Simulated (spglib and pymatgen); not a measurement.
Space group I4/mmm (No. 139); a = b = 4.328 Å, c = 10.627 Å, α = β = γ = 90.00°

| atom | site | symmetry | x | y | z |
|---|---|---|---|---|---|
| Ca | 2a | 4/mmm | 0.0000 | 0.0000 | 0.0000 |
| Ga | 4d | -4m2 | 0.0000 | 0.5000 | 0.2500 |
| Ga | 4e | 4mm | 0.0000 | 0.0000 | 0.3847 |

The cell is strained by -2 % along [100]; perpendicular directions and fractional coordinates are kept.

Problem. What space group results, and how do the sites split?

Solution. Orthorhombic, point group mmm (order 8, from 16), Pearson symbol oI10. Geometry alone; nothing is said of energy. Sites in one of the equivalent settings:

Space group Immm (No. 71); a = 4.2411 Å, b = 4.3277 Å, c = 10.6272 Å, α = 90.00°, β = 90.00°, γ = 90.00°

```tsv
atom	site	symmetry	x	y	z
Ca	2a	mmm	0.0000	0.0000	0.0000
Ga	4j	mm2	0.0000	0.5000	0.2500
Ga	4i	mm2	0.0000	0.0000	0.3847
```

Coordinates from mp-1976 of the Materials Project (computed, not measured). (spglib and pymatgen; tolerance 0.01 Å.)
